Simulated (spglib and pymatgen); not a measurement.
The cell below is in an arbitrary setting: basis, origin, orientation and order of atoms are not standard.

```xyz
28
Lattice="-14.2536 1.1564 -13.5713 1.6572 6.7160 3.0373 16.2694 -10.2410 4.3716" Properties=species:S:1:pos:R:3 pbc="T T T"
Cl     3.7245    -2.8434    -0.8422
Cl    -0.7881    -6.2639    -8.9521
Cl     5.3932    -3.9195    -3.6417
Cl     6.2661    -6.8580    -2.0919
Cl    -2.9599    -3.6108    -9.1625
Cl    -0.2676     4.8896    -1.2396
Cl    -3.3070     4.3977    -2.7623
Cl    -5.0388     2.6334    -8.1707
Cl    -4.2114     0.7328    -4.4198
Cl    -8.0782     2.1415    -9.6934
Cl    -5.7917    -0.4177    -9.5505
Cl     1.2790     5.0533     1.8230
Cl     4.6289     0.8215     0.8153
Cl     9.2263    -6.3151    -0.4362
Cl     0.0005    -3.0680    -7.5068
Cl     7.0547    -3.6620    -0.6465
Cl     0.5261     2.0022     0.4432
Cl     2.5305     0.7096    -2.9196
Cs    -1.0238     1.5475    -2.8330
Cs     1.8867    -2.8798    -4.0276
Cs    -8.9792    -1.2323   -11.1373
Cs     4.3798    -7.0462    -5.5711
Cs    10.5140    -3.1282     1.2102
Cs    -2.5903    -0.0818    -7.7716
W      4.9848    -4.8160    -1.4368
W      1.2817    -5.1100    -8.1620
W     13.6121    -5.0644     3.8010
W      8.5652     0.6980     3.2089
```

Q: Find the space group, the conventional cell and the occupied Wyckoff positions.

A: Hexagonal, point group 6/mmm, Pearson symbol hP28; the primitive cell holds 28 atoms. Sites, in one of the equivalent choices of origin:

Space group P6₃/mmc (No. 194); a = b = 7.5549 Å, c = 18.2101 Å, α = β = 90.00°, γ = 120.00°

```
atom  site  symmetry       x       y       z
----  ----  --------  ------  ------  ------
Cs      4f       3m.  0.3333  0.6667  0.0723
Cs      2b      -6m2  0.0000  0.0000  0.2500
W       4f       3m.  0.6667  0.3333  0.1737
Cl      6h       mm2  0.5080  0.0161  0.2500
Cl     12k       .m.  0.3638  0.1819  0.0978
```

Coordinates from mp-568614 of the Materials Project (computed, not measured). By spglib and pymatgen, symprec 0.01 Å.
